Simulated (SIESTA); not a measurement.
Input and output of a self-consistent single point for AlB2 (P6/mmm, 3 atoms in the cell) (SIESTA).

Level of theory: GGA PBEsol, numerical atomic orbitals DZP, PseudoDojo PBEsol standard norm-conserving potentials (rewritten from UPF to PSML) (SIESTA 5.4.2).

```yaml
crystal:
  lattice:
    - [1.51599, -2.62577, 0.00000]
    - [1.51599, 2.62577, 0.00000]
    - [0.00000, 0.00000, 3.28380]
  atoms:
    - { symbol: Al, position: [0.00000, 0.00000, 0.00000] }
    - { symbol: B, position: [0.33333, 0.66667, 0.50000] }
    - { symbol: B, position: [0.66667, 0.33333, 0.50000] }
```

Reference input (self-consistent single point, DFT, GGA PBE, numerical atomic orbitals DZP, PseudoDojo PBE standard norm-conserving potentials (rewritten from UPF to PSML)): XC.functional = GGA; XC.authors = PBE; potentials = PseudoDojo PBE standard; PAO.BasisSize = DZP; PAO.EnergyShift = 0.01 Ry; MeshCutoff = 300 Ry; kgrid.MonkhorstPack = 16 16 13; OccupationFunction = MP; OccupationMPOrder = 0; ElectronicTemperature = 136 meV; MaxSCFIterations = 150; SCF.Mixer.Method = Pulay. This run's input differs from it in these lines:

```diff
@@ -1,2 +1,2 @@
-# files in the folder: Al.psml B.psml (PseudoDojo PBE standard)
+# files in the folder: Al.psml B.psml (PseudoDojo PBEsol standard)
 SystemName  AlB2
@@ -24,3 +24,3 @@
 XC.functional                GGA
-XC.authors                   PBE
+XC.authors                   PBEsol
 PAO.BasisSize                DZP
```

Log, with long lists cut:

```
        iscf     Eharris(eV)        E_KS(eV)     FreeEng(eV)     dDmax    Ef(eV) dHmax(eV)
   scf:    1     -207.556338     -221.920863     -221.924871  1.880757 -5.303912  2.752656
   scf:    2     -222.931772     -222.457128     -222.461385  0.030827 -5.242496  1.671463
   scf:    3     -222.958483     -222.790465     -222.794104  0.050820 -5.174244  0.070798
   scf:    4     -222.789789     -222.790403     -222.794078  0.009078 -5.173956  0.071912
   scf:    5     -222.791791     -222.791238     -222.794860  0.003147 -5.174231  0.010001
   scf:    6     -222.791286     -222.791265     -222.794878  0.001122 -5.177482  0.000319
   scf:    7     -222.791265     -222.791265     -222.794878  0.000035 -5.177570  0.000227
   scf:    8     -222.791265     -222.791265     -222.794878  0.000018 -5.177634  0.000006
mix: Pulay -- inversion failed, > SVD [rank/size] 4 / 7
   scf:    9     -222.791265     -222.791265     -222.794878  0.000000 -5.177634  0.000004
SCF Convergence by DM+H criterion
max |DM_out - DM_in|         :     0.0000002145
max |H_out - H_in|      (eV) :     0.0000041234
SCF cycle converged after 9 iterations

Using DM_out to compute the final energy and forces

siesta: E_KS(eV) =             -222.7913

siesta: E_KS - E_eggbox =      -222.7913

siesta: Atomic forces (eV/Ang):
     1   -0.000000    0.000000   -0.000000
     2    0.000000    0.000007   -0.000000
     3    0.000000   -0.000007   -0.000000
   Tot   -0.000000   -0.000000   -0.000000
   Max    0.000007
   Res    0.000003    sqrt( Sum f_i^2 / 3N )
   Max    0.000007    constrained

Stress tensor Voigt[x,y,z,yz,xz,xy] (kbar):       34.66       34.66       27.41       -0.00        0.00        0.00
(Free)E + p*V (eV/cell)     -223.3210
Target enthalpy (eV/cell)     -222.7949

   [... lines left out ...]
siesta: FreeEng =      -222.794878
siesta: Cell volume =         26.143151 Ang**3
siesta:         -32.24081767        -32.24105231  kBar
   [... lines left out ...]
              0.044   0.058   0.029   0.058   0.044
   3  2.934   0.141   0.580  -0.024   0.002  -0.024   0.705   0.615   0.705
              0.044   0.058   0.029   0.058   0.044

mulliken: Qtot =        9.000

Mulliken Atomic Populations:
Atom #   charge [q] valence [e]  Species
     1    -0.131069    3.131069  Al
     2     0.065535    2.934465  B
     3     0.065535    2.934465  B
 Total    -0.000000
```

The run converged in 9 iterations. Against the reference run the pressure goes from -1.56 to -3.22 GPa.

The starting cell has typed, rounded lattice constants, without a prior relaxation at this level. Its lattice was rescaled by a random factor within 2.5 % of one. Values carry the incompleteness of an atom-centred basis. With a pressure of about -3 GPa the cell is away from its equilibrium volume at this level.

Cost on one core of a shared machine: roughly 2 min.
